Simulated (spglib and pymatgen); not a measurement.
Space group Pnma (No. 62); a = 7.2543 Å, b = 4.5447 Å, c = 7.4879 Å, α = 90.00°, β = 90.00°, γ = 90.00°

```json
[
 {"atom": "Er", "site": "4c", "symmetry": ".m.", "x": "0.4815", "y": "0.2500", "z": "0.2838"},
 {"atom": "Co", "site": "4c", "symmetry": ".m.", "x": "0.1570", "y": "0.2500", "z": "0.5663"},
 {"atom": "Sn", "site": "4c", "symmetry": ".m.", "x": "0.2136", "y": "0.7500", "z": "0.4002"}
]
```

### Question
Expand the sites to the full conventional cell.

### Answer
12 atoms, in fractional coordinates:

```csv
atom,x,y,z
Er,0.0185,0.7500,0.7838
Er,0.4815,0.2500,0.2838
Er,0.5185,0.7500,0.7162
Er,0.9815,0.2500,0.2162
Co,0.1570,0.2500,0.5663
Co,0.3430,0.7500,0.0663
Co,0.6570,0.2500,0.9337
Co,0.8430,0.7500,0.4337
Sn,0.2136,0.7500,0.4002
Sn,0.2864,0.2500,0.9002
Sn,0.7136,0.7500,0.0998
Sn,0.7864,0.2500,0.5998
```

The structure is the DFT-relaxed one (GGA, GGA+U or r2SCAN) of Materials Project entry mp-11851. Analysis: spglib and pymatgen, 0.01 Å.
